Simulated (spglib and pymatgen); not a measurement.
## LaTm(Ge2Ir)2: one structure

This cell was written in a non-standard basis with a shifted origin.

```
LaTm(Ge2Ir)2
1.0
    2.16989     4.42798    -8.09296
    4.33978     0.00000     0.00000
    4.33978    -8.85596     0.00000
Ge Ir La Tm
8 4 2 2
Direct
  0.48937   0.56955   0.24502
  0.48937   0.26561   0.54896
  0.73555   0.67140   0.52008
  0.73203   0.17492   0.01832
  0.29585   0.45913   0.95220
  0.29585   0.76307   0.64826
  0.05319   0.85376   0.17890
  0.04967   0.35728   0.67714
  0.59417   0.05999   0.20218
  0.19105   0.96869   0.99504
  0.59417   0.56557   0.69660
  0.19105   0.46311   0.50062
  0.89261   0.75340   0.85955
  0.89261   0.27528   0.33767
  0.47879   0.92816   0.89170
  0.30643   0.10052   0.30552
```

**Question.** Reduce this cell to its standard setting and name the space group.

**Answer.** Orthorhombic, point group mmm, Pearson symbol oI32; the primitive cell holds 16 atoms. Sites, in one of the equivalent choices of origin:

Space group Immm (No. 71); a = 4.3398 Å, b = 8.8560 Å, c = 16.1859 Å, α = 90.00°, β = 90.00°, γ = 90.00°

```csv
atom,site,symmetry,x,y,z
La,4g,m2m,0.0000,0.2609,0.0000
Tm,4j,mm2,0.0000,0.5000,0.2069
Ge,8l,m..,0.0000,0.1520,0.2016
Ge,4j,mm2,0.5000,0.0000,0.0785
Ge,4i,mm2,0.0000,0.0000,0.4197
Ir,8l,m..,0.0000,0.2528,0.3508
```

The structure is the DFT-relaxed one (GGA, GGA+U or r2SCAN) of Materials Project entry mp-16965. (spglib and pymatgen; tolerance 0.01 Å.)
